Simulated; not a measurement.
# Zn2Ge (model cell, started as cuprite): phonons and vibrational spectra, part 2 of 2

Aim: the vibrations of Zn2Ge (model cell, started as cuprite), their spectra, and whether the structure is stable.

DFT r2SCAN, scalar-relativistic, plane waves, PAW.

So far: Starting point; Relaxation. The relaxed cell has a = 5.423 Å (conventional setting).

The structure was built from a prototype and need not be the compound's stable phase.

In doubt: the program warns that the response may not be converged on this k-mesh (step 4), which bears on the force constants and all frequencies.

## Step 3: Relaxing to small forces for the phonons

Phonons need a cell at rest on their own settings, so the relaxation is repeated with tight tolerances on forces and stress, using the mesh and the filling of the phonon run that follows.

Contents of input.yaml:

```yaml
crystal:
  lattice:
    - [5.4230938254, 0.0, 0.0]
    - [0.0, 5.4230938254, 0.0]
    - [0.0, 0.0, 5.4230938254]
  atoms:
    - { symbol: Ge, position: [0.0, 0.0, 0.0] }
    - { symbol: Ge, position: [0.5, 0.5, 0.5] }
    - { symbol: Zn, position: [0.25, 0.25, 0.25] }
    - { symbol: Zn, position: [0.75, 0.75, 0.25] }
    - { symbol: Zn, position: [0.75, 0.25, 0.75] }
    - { symbol: Zn, position: [0.25, 0.75, 0.75] }
kpoints:
  mp_grid: { grid: [4, 4, 4] }
hamiltonian:
  xc: r2scan
scf:
  occupations: { method: fixed }
output:
  forces: true
  stress: true
  eigenvalues: true
  write_density: true
  write_potential: true
  elf: true
  volumetric_format: npy
relax:
  adjacent_minimum: "off"
  f_tol: 0.001
  max_steps: 60
  cell: { stress_tol: 0.01 }
```

On the command line:

```
dft run input.yaml --threads 8 --pin off --max-ram 14336MiB --backend cpu --events-out ev --progress --plain --runs-dir out
```

Numbers of over 12 decimals in the logs are rounded to 6 here.

Output:

```text
[...]
Crystal: 6 atoms, lattice volume = 159.493 Å³
Basis set: ecut = 500 eV, 3959 PW (Γ), exchange–correlation on 160×160×160 points (64 copies of the dense FFT grid, shifted against one another)
Bands: 46, of which v1, the nominal top of the filled ones, is band 38 counted from 1 (37 counted from 0)
Symmetry: 48 space group operations
[...]
k-points: 10 of 64
[...]
cell:  # Å, volume = 159.4338 Å³
    - [5.422424, 0, 0]
    - [0, 5.422424, 0]
    - [0, 0, 5.422424]
  atoms:
    - { symbol: Ge, position: [0, 0, 0] }
    - { symbol: Ge, position: [0.5, 0.5, 0.5] }
    - { symbol: Zn, position: [0.25, 0.25, 0.25] }
    - { symbol: Zn, position: [0.750000, 0.750000, 0.25] }
    - { symbol: Zn, position: [0.750000, 0.25, 0.750000] }
    - { symbol: Zn, position: [0.25, 0.750000, 0.750000] }
[key lines of the parts left out:]
SCF converged after 8 iterations
Free energy (F): -21906.541962 eV
Fermi energy:    4.221165 eV
P = ⅓ Tr σ = -0.0086 GPa (-0.086 kbar)
```

Elapsed: 6.5 s, on 8 threads of Arm Neoverse V1, shared host; peak memory 1 GiB.

Little changed from the start: no atom moved by 0.005 Å and no cell edge by 0.1 %.

A gap read on the k-mesh alone can miss the band edges.

This step gave:

- pressure: -0.008645 GPa
- gap on the k-mesh: 0.9614 eV
- volume per atom: 26.57 Å³
- direct gap on mesh: 1.036 eV

Valence density in the ac plane at fractional y = 0.250, with atoms of Zn within 0.2 Å of it. It is the smooth field of the valence electrons, not physical close to the nuclei.

Ten steps, logarithmic in the rise over the least value, from '_' (0 e/Å³) to '@' (33 e/Å³), each cell a mean:
```
______________________......__
__________________..::--::....
__________________::**%%**::..
________________..--##@@%%--..
________________..::**##**::__
________________....::--::..__
__________________......______
______________________________
____..........________________
__..--++++--..________________
__..++%%@@++..________________
__..++%%%%++..________________
__..--++++--..________________
__..........__________________
______________________________
```
Columns run along a (5.4 Å), rows up along c (5.4 Å). Atoms in or near the plane, at fractional coordinates: Zn at (0.25, 0.25), Zn at (0.75, 0.75).

Electrostatic potential energy in the ac plane at fractional y = 0.250, with atoms of Zn within 0.2 Å of it. With pseudopotentials it is smooth inside the atoms' cores, unlike the true potential.

Ten even steps from '_' (-36 eV) to '@' (9 eV), each cell a mean:
```
@@@@@@@@@@@@@@@@@@@@%%%%%%@@@@
@@@@@@@@@@@@@@@@@@##==--==##@@
@@@@@@@@@@@@@@@@%%==..__..==%%
@@@@@@@@@@@@@@@@%%--______--%%
@@@@@@@@@@@@@@@@%%++..__..==%%
@@@@@@@@@@@@@@@@@@##++--==##@@
@@@@@@@@@@@@@@@@@@@@%%%%%%@@@@
@@@@@@@@@@@@@@@@@@@@@@@@@@@@@@
@@@@##****##@@@@@@@@@@@@@@@@@@
@@##==....==##@@@@@@@@@@@@@@@@
@@**::____..**@@@@@@@@@@@@@@@@
@@**::____..**@@@@@@@@@@@@@@@@
@@%%==::::==##@@@@@@@@@@@@@@@@
@@@@%%****##@@@@@@@@@@@@@@@@@@
@@@@@@@@@@@@@@@@@@@@@@@@@@@@@@
```
Columns run along a (5.4 Å; values clipped at the 3rd and 97th percentile), rows up along c (5.4 Å). Atoms in or near the plane, at fractional coordinates: Zn at (0.25, 0.25), Zn at (0.75, 0.75).

ELF in the ac plane at fractional y = 0.250, with atoms of Zn within 0.2 Å of it. It is the smooth field of the valence electrons, not physical close to the nuclei.

Ten even steps from '0' (0.00) to '9' (0.60), each cell a mean:
```
987531001233589
975310012322348
752100133200035
531001353200023
310012575310023
100135798532232
001357899853321
013358999975310
123335898753100
332112587521001
431001355310013
531001333100135
853112331001257
985333210013578
998543100135799
```
Columns run along a (5.4 Å), rows up along c (5.4 Å). Atoms in or near the plane, at fractional coordinates: Zn at (0.25, 0.25), Zn at (0.75, 0.75).

The forces vanish by symmetry and the pressure is -0.009 GPa, within the tolerances set. The cell now holds 26.57 Å³/atom.

## Step 4: Response at finite wavevector

The mesh has a single point along some directions, so zone-edge points there are not solved. Linear response on a 1×1×1 q mesh gives force constants as far as a supercell of that size would.

Contents of input.yaml:

```yaml
crystal:
  lattice:
    - [5.4224244538, 0.0, 0.0]
    - [0.0, 5.4224244538, 0.0]
    - [0.0, 0.0, 5.4224244538]
  atoms:
    - { symbol: Ge, position: [0.0, 0.0, 0.0] }
    - { symbol: Ge, position: [0.5, 0.5, 0.5] }
    - { symbol: Zn, position: [0.25, 0.25, 0.25] }
    - { symbol: Zn, position: [0.75, 0.75, 0.25] }
    - { symbol: Zn, position: [0.75, 0.25, 0.75] }
    - { symbol: Zn, position: [0.25, 0.75, 0.75] }
kpoints:
  mp_grid: { grid: [4, 4, 4] }
hamiltonian:
  xc: r2scan
scf:
  occupations: { method: fixed }
output:
  eigenvalues: true
phonons:
  method: dfpt
  dielectric: true
  rigid_motions: translations
  qmesh: [1, 1, 1]
  temperatures: { t_max: 1000, t_step: 50 }
  qpath:
    path:
      - [[0.0, 0.0, 0.0], [0.0, 0.5, 0.0], [0.5, 0.5, 0.0], [0.0, 0.0, 0.0], [0.5, 0.5, 0.5], [0.0, 0.5, 0.0]]
      - [[0.5, 0.5, 0.5], [0.5, 0.5, 0.0]]
    npoints: 10
```

Output:

```text
Warning: phonons: the dynamical matrix that this run interpolates holds no multipole term above the dipole-dipole one, and a site of this crystal is no centre of inversion, so its interpolated transverse optical and acoustic branches and sound speeds can stay off near Gamma, and the density of states and the thermodynamics with them. What a run solves at a wave vector of phonons.qpoints, Gamma apart, where the deck admits one, is free of this, and under fd what a larger phonons.supercell samples
[...]
Crystal: 6 atoms, lattice volume = 159.434 Å³
Basis set: ecut = 500 eV, 3959 PW (Γ), exchange–correlation on 200×200×200 points (125 copies of the dense FFT grid, shifted against one another)
Bands: 46, of which v1, the nominal top of the filled ones, is band 38 counted from 1 (37 counted from 0)
Symmetry: 48 space group operations
k-points: 24 of 64 (irreducible under 2 space group operations, time reversal used)
[...]
SCF iter   1: F=—  HF=-21906.580141 eV  |F-HF|=—  |Δ(HF+E_count)|=         —  Δρ=1.45e-2  dr2=1.61e-1  dr2_τ=9.96e-3  ethr=1.77e-3  ⟨swp⟩=4.5  Hψ=3941  notcnv=0  defer=128
[...]
SCF iter  10: F=-21906.542233 eV  HF=-21906.542233 eV  |F-HF|=1.82e-11  |Δ(HF+E_count)|=  6.37e-10  Δρ=9.71e-8  dr2=1.68e-11  dr2_τ=2.97e-13  ethr=1.00e-12  ⟨swp⟩=13.0  Hψ=6993  notcnv=0
SCF 1 converged in 10 iterations: F = -21906.542233 eV  dr2 = 1.68e-11
[...]
DFPT response loops at Γ: preconditioner auto → Resta (q_TF=auto, 2.411 Å⁻¹)  ε∞=7.9 (no band partly filled); β = 1.00, the filter's whole step (`scf.mixing.beta` (0.50) is not read by the response loops at its default; to damp them type it under 1.00, their step now; it binds the ground state too); Broyden in place of MSR1
── the response to a field inside a basis, on 8×8×8 k-points: an SCF that follows is theirs, and a resumed run solves both again ──
Bands: 39, of which v1, the nominal top of the filled ones, is band 38 counted from 1 (37 counted from 0)
k-points: 20 of 512
[...]
Eigensolver: Dense (20 Hₖ)
SCF iter   1: F=—  HF=-21906.380845 eV  |F-HF|=—  |Δ(HF+E_count)|=         —  Δρ=2.56e-4  dr2=7.84e-5  dr2_τ=5.06e-6  ethr=1.00e-1
[...]
SCF iter   6: F=-21906.380735 eV  HF=-21906.380735 eV  |F-HF|=6.53e-9  |Δ(HF+E_count)|=   1.31e-7  Δρ=2.76e-6  dr2=1.28e-8  dr2_τ=2.67e-10  ethr=4.42e-10
SCF 1 converged in 6 iterations: F = -21906.380735 eV  dr2 = 1.28e-8
[...]
WARN: field response: ε∞ stands inside a basis, on 8×8×8 points; the force constants stand on the 4×4×4 k-mesh, whose period is 8.77 times the interband length at k = (0.0000, 0.0000, 0.0000), direct gap 1.036 eV, under 14: take them and everything formed from them as unconverged, and compare with a denser kpoints.mp_grid
SCF converged after 10 iterations
Free energy (F): -21906.542233 eV
[...]
Internal energy: -21906.542233 eV  (E = F + TS)
E sigma→0 (E₀):  -21906.542233 eV
Fermi energy:    4.221168 eV
[...]
--- Band table (eV; the first three rows and the last of 24) ---
  k-point 0: bands = [... 34 lower, 1.7202, 4.1464, 4.1464, 4.1464, 5.1826, 5.1826, 5.9329, 9.6510, ... 4 higher]
  k-point 1: bands = [... 34 lower, 1.8086, 2.9007, 4.0184, 4.0184, 5.5433, 6.4228, 7.4071, 8.2192, ... 4 higher]
  k-point 2: bands = [... 34 lower, 1.9132, 1.9132, 3.8550, 3.8550, 6.5915, 6.5915, 8.7593, 8.7593, ... 4 higher]
  k-point 23: bands = [... 34 lower, 1.0098, 2.4123, 2.4123, 2.4123, 8.2634, 8.2634, 8.2634, 9.5630, ... 4 higher]
--- Phonons (Γ-DFPT): 2 representative perturbations + reference, on 24 of 64 k-points (Σ response iterations 16) ---
  k mesh reduced under 2 symmetry operations, with k and −k counted as one. Each operation leaves every solved perturbation unchanged. A smaller set is not considered because the functional reads the kinetic-energy density
  ASR residual: 4.456e-5 → 0.000e0 eV/Å²; symmetrization residual: 5.474e-6 eV/Å²
  ASR residual per site (eV/Å²): 2.21e-5 2.21e-5 4.46e-5 4.46e-5 4.46e-5 4.46e-5
  Γ frequencies (cm⁻¹): 0.00 0.00 0.00 28.35 28.35 28.35 74.70 74.70 74.70 111.37 111.37 189.11 189.11 189.11 256.47 313.77 313.77 313.77
  ε∞ (high-frequency dielectric tensor):
       11.586603     0.000000     0.000000
        0.000000    11.586603     0.000000
        0.000000     0.000000    11.586603
  ε⁰ (static dielectric tensor: ions relaxed, cell fixed):
       12.268836    -0.000000     0.000000
       -0.000000    12.268836    -0.000000
        0.000000    -0.000000    12.268836
  ε⁰ − ε∞ (ionic part):
        0.682234    -0.000000     0.000000
       -0.000000     0.682234    -0.000000
        0.000000    -0.000000     0.682234
  softest optical mode at Γ: 28.35 cm⁻¹; the repairs (sum rule, projections) moved no ω² at Γ by more than (0.82 cm⁻¹)²
  Born effective charges Z* (e; rows j = field, columns β = displacement):
    site 0:
        -1.64172   -0.00000    0.00000
        -0.00000   -1.64172   -0.00000
        -0.00000    0.00000   -1.64172
    site 1:
        -1.64172   -0.00000    0.00000
        -0.00000   -1.64172   -0.00000
        -0.00000    0.00000   -1.64172
    site 2:
         0.82086    0.86500    0.86500
         0.86500    0.82086    0.86500
         0.86500    0.86500    0.82086
    site 3:
         0.82086    0.86500   -0.86500
         0.86500    0.82086   -0.86500
        -0.86500   -0.86500    0.82086
    site 4:
         0.82086   -0.86500    0.86500
        -0.86500    0.82086   -0.86500
         0.86500   -0.86500    0.82086
    site 5:
         0.82086   -0.86500   -0.86500
        -0.86500    0.82086    0.86500
        -0.86500    0.86500    0.82086
  Z* charge neutrality: 3.673e-3 e pre-enforcement
  solved inside a basis spanned on kpoints, on 8×8×8 k-points, its susceptibility summed on 10×10×10: ε∞ is read to err by 5.9e-2, Z* by 1.8e-2 e (field_mesh: kpoints solves on kpoints); Z* is corrected for what the basis lacks
  optical modes at Γ without the LO–TO term, one row a degenerate level:
      ω (cm⁻¹)  modes    IR ((D/Å)²/amu)
         28.35      3             0.0000
         74.70      3             0.0442
        111.37      2             0.0000
        189.11      3             0.0000
        256.47      1             0.0000
        313.77      3            14.2825
  optical modes at Γ + LO–TO along q̂ = [1.0000, 0.0000, 0.0000]:
      ω (cm⁻¹)  modes    IR ((D/Å)²/amu)
         28.35      3             0.0000
         74.70      2             0.0295
         74.81      1             0.0131
        111.37      2             0.0000
        189.11      3             0.0000
        256.47      1             0.0000
        313.77      2             9.5217
[...]
optical modes at Γ + LO–TO along q̂ = [0.0000, 1.0000, 0.0000]:
      ω (cm⁻¹)  modes    IR ((D/Å)²/amu)
[...]
189.11      3             0.0000
        256.47      1             0.0000
        313.77      2             9.5217
        322.41      1             4.7624
  optical modes at Γ + LO–TO along q̂ = [0.0000, 0.0000, 1.0000]:
      ω (cm⁻¹)  modes    IR ((D/Å)²/amu)
         28.35      3             0.0000
         74.70      2             0.0295
         74.81      1             0.0131
        111.37      2             0.0000
        189.11      3             0.0000
        256.47      1             0.0000
        313.77      2             9.5217
        322.41      1             4.7624
--- Phonons (arbitrary-q DFPT): 1 irreducible q on the 1×1×1 mesh ---
  q = [0.0000, 0.0000, 0.0000] (star 1, of the zone-centre solve; hermiticity 1.02e-6, symmetrization 3.62e-7): -0.00 0.00 0.00 28.35 28.35 28.35 74.70 74.70 74.70 111.37 111.37 189.11 189.11 189.11 256.47 313.77 313.77 313.77
  sum rule: each row above includes the acoustic sum rule's correction from the zone centre's row sums; it moved no ω² by more than (0.51 cm⁻¹)²
  mesh force constants: q→R imaginary residual 0.00e0; ASR residual 4.456e-5 → 0.000e0 eV/Å²; symmetrization residual 8.882e-15 eV/Å²
  interpolated dispersion: 63 rows × 18 modes
  density of states and harmonic sums: on the 12×12×12 q-mesh, interpolated from the force constants of a 1×1×1 supercell (with the dipole–dipole term)
  largest difference from the sums on the solved wave vectors: F 7.34e-1 eV, S 9.91e-4 and C_V 2.57e-4 eV/K
  zero-point energy: 0.150243 eV/cell   skipped modes (ω ≤ 0): 9, of them read as no rigid motion or as one in doubt: 6 (1.736e-2 modes/cell left out, lowest -6.61 cm⁻¹)   left out of the sums: 1.06e-3 of the cell's modes: C_V's classical limit lies that fraction below 3 k_B per atom; for a crystal, a wire or a layer, F and S can be off by more, and a phonons.interpolated_qmesh denser along its periods is the remedy for the sampling
```

Run time: 93 s. Hardware: 8 threads; peak memory 3.1 GiB; 11 min of CPU time.

Numbers from this step:

```
sum-rule residual before enforcement                          : 4.46e-5 eV/Å²
miss of the charge sum rule                                   : 0.003673 e
estimated error of the dielectric tensor                      : 0.05947
estimated error of the Born charges                           : 0.01806 e
point group                                                   : m-3m
highest optical mode at the zone centre (no LO-TO term)       : 313.8 cm⁻¹
lowest optical zone-centre mode                               : 28.35 cm⁻¹
mean high-frequency dielectric constant                       : 11.59
largest Born charge (third of the trace)                      : -1.642 e
mean static dielectric constant                               : 12.27
top of the zone-centre spectrum with the field                : 322.4 cm⁻¹
lowest mode on the q mesh (acoustic modes at Γ apart)         : 28.35 cm⁻¹
highest frequency at a solved wavevector (no LO-TO term at Γ) : 313.8 cm⁻¹
```

Optical modes at the zone centre, without and with the macroscopic field of the longitudinal modes; each column is sorted by frequency, so a row need not hold one and the same mode. Modes with and without the field, by row:

```csv
rank among optical modes,no field (cm⁻¹),"q along (1, 0, 0) (cm⁻¹)"
1,28.4,28.4
2,28.4,28.4
3,28.4,28.4
4,74.7,74.7
5,74.7,74.7
6,74.7,74.8
7,111.4,111.4
8,111.4,111.4
9,189.1,189.1
10,189.1,189.1
11,189.1,189.1
12,256.5,256.5
13,313.8,313.8
14,313.8,313.8
15,313.8,322.4
```

Born charge (rows field, columns displacement) (e), principal values of the symmetric part by kind of site:

```csv
atom,atoms with these values,low,middle,high,mean
Ge1,2,-1.64,-1.64,-1.64,-1.64
Zn3,4,-0.04,-0.04,2.55,0.82
```

In full for Zn3:

```
0.82 0.86 0.86
0.86 0.82 0.86
0.86 0.86 0.82
```

High-frequency dielectric tensor:

```
11.59  0.00  0.00
 0.00 11.59  0.00
 0.00  0.00 11.59
```

Static dielectric tensor (ions relaxed, fixed cell):

```
12.27  0.00  0.00
 0.00 12.27  0.00
 0.00  0.00 12.27
```

Transverse modes. Lines of the infrared spectrum (strongest = 100):

```csv
position (cm⁻¹),label,relative intensity
28,T2u,0.0
75,T1u,0.3
111,Eu,0.0
189,T2g,0.0
256,A2u,0.0
314,T1u,100
```

Frequencies (cm⁻¹) solved at each irreducible wavevector; negative means imaginary. Frequencies by wavevector, by row:

```csv
q in reciprocal lattice units,star,mode 1,mode 2,mode 3,mode 4,mode 16,mode 17,mode 18
0 0 0,1,0,0,0,28.4,313.8,313.8,313.8
```

Symmetry leaves 1 wavevectors to solve. The lowest mode among them, the acoustic zeros apart, lies at Γ and is real, 28.4 cm⁻¹.

The log warns of the k mesh: “the force constants stand on the 4×4×4 k-mesh, whose period is 8.77 times the interband length at k = (0.0000, 0.0000, 0.0000), direct gap 1.036 eV, under 14: take them and everything formed from them as unconverged”.

## Step 5: Results

| Quantity | Value |
| --- | --- |
| space group after relaxation (within 0.01 Å) | Pn-3m |
| volume per atom | 26.6 Å³ |
| gap on the k-mesh | 0.961 eV |
| highest optical mode at the zone centre (no LO-TO term) | 314 cm⁻¹ |
| top of the zone-centre spectrum with the field | 322 cm⁻¹ |
| lowest optical zone-centre mode | 28.4 cm⁻¹ |
| mean high-frequency dielectric constant | 11.6 |
| mean static dielectric constant | 12.3 |
| largest Born charge (third of the trace) | -1.64 e |
| lowest mode on the q mesh (acoustic modes at Γ apart) | 28.4 cm⁻¹ |
| imaginary modes on the 1×1×1 q mesh | none |

In words: The structure is a minimum as far as tested: no mode is imaginary at the 1 irreducible wavevectors of the 1×1×1 mesh, and the softest away from the acoustic zeros lies at 28 cm⁻¹. Without the field, the optical modes at Γ span 28 to 314 cm⁻¹. With the macroscopic field of the longitudinal modes the top of the zone-centre spectrum lies at 322 cm⁻¹, against 314 cm⁻¹ without it. Lattice motion raises the mean dielectric constant from 11.59 to 12.27. The strongest infrared line is at 314 cm⁻¹. With the field response the log warns that the k mesh is coarse for the force constants too, so the frequencies may not be converged. The q mesh is too sparse to interpolate, so only the solved wavevectors are given. The program warns that the interpolation holds no quadrupole term, so branches close to Γ can be off in this crystal. The starting cell was built on a prototype and not taken from a measurement, so the phase need not exist. These are harmonic frequencies at zero temperature: anharmonic shifts, linewidths and thermal expansion are left out.

[Logs are printed without paths, hosts, clocks, repeated set-up lines and the standing remarks that a program may print on its own settings, such as how far it seeks lower states.]

[Hosts, paths, dates, database ids (printed as entryN), source tags and the programs' standing remarks are cut or masked in the printed files.]
